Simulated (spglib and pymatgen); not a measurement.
Space group P6/mmm (No. 191); a = b = 4.2385 Å, c = 4.3330 Å, α = β = 90.00°, γ = 120.00°

```json
[
 {"atom": "Nd", "site": "1a", "symmetry": "6/mmm", "x": "0.0000", "y": "0.0000", "z": "0.0000"},
 {"atom": "Ga", "site": "2d", "symmetry": "-6m2", "x": "0.3333", "y": "0.6667", "z": "0.5000"}
]
```

Problem. How many optical modes are there at Γ, of which symmetry, and which show in IR and Raman spectra?

Solution. Point group 6/mmm, 3 atoms in the primitive cell, 9 modes. Γ = B1g + E2g + 2A2u + 2E1u. Acoustic: A2u + E1u. IR active: A2u + E1u. Raman active: E2g. Silent: B1g. (Labels as in phonopy's character tables, standard setting.)

Problem. State what symmetry allows for the dielectric, piezoelectric and elastic tensors.

Solution. 
```
Property                                                                                Value
------------------------  -------------------------------------------------------------------
Point group                                                                             6/mmm
Centre of inversion                                                                       yes
Chiral (Sohncke) group                                                                     no
Spontaneous polarisation                                                            forbidden
Dielectric tensor                                       2 independent; non-zero ε11, ε22, ε33
Piezoelectric tensor                                                                 all zero
Elastic tensor            5 independent; non-zero C11, C12, C13, C22, C23, C33, C44, C55, C66
```

(Cartesian frame: a along x, b in the xy plane; Voigt indices.)

Coordinates from mp-2524 of the Materials Project (computed, not measured). Analysis: spglib and pymatgen, 0.01 Å.
